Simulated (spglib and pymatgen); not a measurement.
YAlFe in Amm2

Space group Amm2 (No. 38); a = 8.5901 Å, b = 5.3950 Å, c = 9.3709 Å, α = 90.00°, β = 90.00°, γ = 90.00°

| atom | site | symmetry | x | y | z |
|---|---|---|---|---|---|
| Y | 4c | .m. | 0.1853 | 0.0000 | 0.6676 |
| Y | 4c | .m. | 0.3015 | 0.0000 | 0.3369 |
| Al | 2a | mm2 | 0.0000 | 0.0000 | 0.1635 |
| Al | 4e | m.. | 0.5000 | 0.2438 | 0.0815 |
| Al | 2b | mm2 | 0.5000 | 0.5000 | 0.3360 |
| Fe | 4c | .m. | 0.2374 | 0.0000 | 0.9925 |
| Fe | 4d | m.. | 0.0000 | 0.2556 | 0.4216 |

### Question
Describe the stacking of atomic layers parallel to (010) and the surface mesh of an ideal cut.

### Answer
Surface mesh 8.590 Å × 9.371 Å, angle 90.0°, area 80.50 Å². The stacking repeats (up to a lateral shift) every 2.698 Å. Layers (atoms within 0.1 Å grouped), per mesh:

```json
[
 {"layer": "1", "height (Å)": "0.00", "atoms": "Al2 Fe2 Y4", "gap to next (Å)": "1.35"},
 {"layer": "2", "height (Å)": "1.35", "atoms": "Al2 Fe2", "gap to next (Å)": "1.35"}
]
```

The structure is the DFT-relaxed one (GGA, GGA+U or r2SCAN) of Materials Project entry mp-1216033. Worked out with spglib and pymatgen to 0.01 Å.
